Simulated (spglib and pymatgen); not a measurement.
Space group P2₁/c (No. 14); a = 6.8631 Å, b = 6.1128 Å, c = 9.7826 Å, α = γ = 90.00°, β = 93.81°

| atom | site | symmetry | x | y | z |
|---|---|---|---|---|---|
| Ca | 4e | 1 | 0.3532 | 0.2175 | 0.3049 |
| Ca | 4e | 1 | 0.6272 | 0.2072 | 0.0762 |
| Ca | 4e | 1 | 0.0754 | 0.8582 | 0.1497 |
| Al | 4e | 1 | 0.1597 | 0.4096 | 0.0602 |
| N | 4e | 1 | 0.6614 | 0.0680 | 0.3236 |
| N | 4e | 1 | 0.2583 | 0.1250 | 0.0294 |
| N | 4e | 1 | 0.1033 | 0.9615 | 0.3827 |

Decompose the zone-centre vibrations into irreducible representations and say which are IR or Raman active.

Point group 2/m, 28 atoms in the primitive cell, 84 modes. Γ = 21Ag + 21Bg + 21Au + 21Bu. Acoustic: Au + 2Bu. IR active: 20Au + 19Bu. Raman active: 21Ag + 21Bg. Silent: none. (Labels as in phonopy's character tables, standard setting.)

Coordinates from mp-29596 of the Materials Project (computed, not measured). Worked out with spglib and pymatgen to 0.01 Å.
